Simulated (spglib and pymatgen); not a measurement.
## Lu₁₂(MnC₃)₅: a form to analyse

This cell was written in a non-standard basis with a shifted origin.

```cif
data_C15Lu12Mn5
_chemical_formula_sum 'C15 Lu12 Mn5'
_space_group_name_H-M_alt 'P 1'
_space_group_IT_number 1
_cell_length_a 10.28359
_cell_length_b 18.47358
_cell_length_c 10.28359
_cell_angle_alpha 146.615
_cell_angle_beta 120.000
_cell_angle_gamma 33.384
loop_
_space_group_symop_operation_xyz
  'x, y, z'
loop_
_atom_site_label
_atom_site_type_symbol
_atom_site_fract_x
_atom_site_fract_y
_atom_site_fract_z
_atom_site_occupancy
C1 C 0.69617 0.47125 0.56935 1
C2 C 0.57497 0.47125 0.24265 1
C3 C 0.87467 0.97125 0.35105 1
C4 C 0.68337 0.97125 0.54235 1
C5 C 0.44317 0.47125 0.11085 1
C6 C 0.90167 0.47125 0.36385 1
C7 C 0.36017 0.47125 0.56935 1
C8 C 0.22837 0.47125 0.56935 1
C9 C 0.90167 0.47125 0.02785 1
C10 C 0.10717 0.47125 0.77485 1
C11 C 0.11997 0.97125 0.26065 1
C12 C 0.59297 0.97125 0.78765 1
C13 C 0.21037 0.97125 0.59635 1
C14 C 0.92867 0.97125 0.87805 1
C15 C 0.90167 0.47125 0.89605 1
Lu1 Lu 0.35627 0.47125 0.83855 1
Lu2 Lu 0.83297 0.97125 0.06935 1
Lu3 Lu 0.63247 0.47125 0.75475 1
Lu4 Lu 0.19497 0.97125 0.06935 1
Lu5 Lu 0.44707 0.47125 0.38395 1
Lu6 Lu 0.40167 0.97125 0.50065 1
Lu7 Lu 0.40167 0.97125 0.86265 1
Lu8 Lu 0.97037 0.97125 0.63805 1
Lu9 Lu 0.60837 0.97125 0.27605 1
Lu10 Lu 0.17087 0.47125 0.02395 1
Lu11 Lu 0.08707 0.47125 0.30015 1
Lu12 Lu 0.71627 0.47125 0.11475 1
Mn1 Mn 0.06834 0.97125 0.40268 1
Mn2 Mn 0.90167 0.47125 0.72255 1
Mn3 Mn 0.05487 0.47125 0.56935 1
Mn4 Mn 0.73500 0.97125 0.73602 1
Mn5 Mn 0.74847 0.47125 0.41615 1
```

What is the symmetry of this crystal? Give space group, standard cell and sites.

Hexagonal, point group -6m2, Pearson symbol hP32; the primitive cell holds 32 atoms. Sites, in one of the equivalent choices of origin:

Space group P-62m (No. 189); a = b = 10.2836 Å, c = 4.9007 Å, α = β = 90.00°, γ = 120.00°

```csv
atom,site,symmetry,x,y,z
Lu,3g,m2m,0.2067,0.2067,0.5000
Lu,6j,m..,0.2692,0.4546,0.0000
Lu,3g,m2m,0.5687,0.5687,0.5000
Mn,3f,m2m,0.0000,0.1532,0.0000
Mn,2d,-6..,0.3333,0.6667,0.5000
C,3f,m2m,0.0000,0.3267,0.0000
C,3f,m2m,0.2055,0.2055,0.0000
C,3f,m2m,0.0000,0.4585,0.0000
C,6k,m..,0.2817,0.4730,0.5000
```

The structure is the DFT-relaxed one (GGA, GGA+U or r2SCAN) of Materials Project entry mp-1211114. (spglib and pymatgen; tolerance 0.01 Å.)
